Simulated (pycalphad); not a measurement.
Computed with pycalphad from the COST 507 light-alloy database (1999), at 1 atm. These are 1990s assessments: newer ones move some temperatures and phases. Amounts are mole fractions of atoms.

Q: Give the equilibrium state of Mg-9.183Al-7.011Cu (wt.%) at 527 °C.

A: HCP_A3, fraction 0.531, with 3.5 Al, 0.02 Cu wt.%; LIQUID, fraction 0.469, with 15.0 Al, 14.1 Cu wt.%.

Q: Give the equilibrium state of Mg-9.183Al-7.011Cu (wt.%) at 452 °C.

A: 
```
T = 725.00 K, P = 101325 Pa, N = 1 mol of atoms
G = -31597 J/mol, H = 10500 J/mol, S = 58.07 J/(mol K)  (SER reference)
chemical potentials (J/mol): Mg -29714, Al -36862, Cu -74217
phase             fraction      x(Mg)      x(Al)      x(Cu)
HCP_A3              0.9059     0.9416     0.0584   1.68e-05
LAVES_C36           0.0941     0.3339     0.3655     0.3006
```

Database names, with the compositions (at.%) that they take in these runs: LAVES_C36: Al 36 Mg 33 Cu 30. HCP_A3 is hcp.
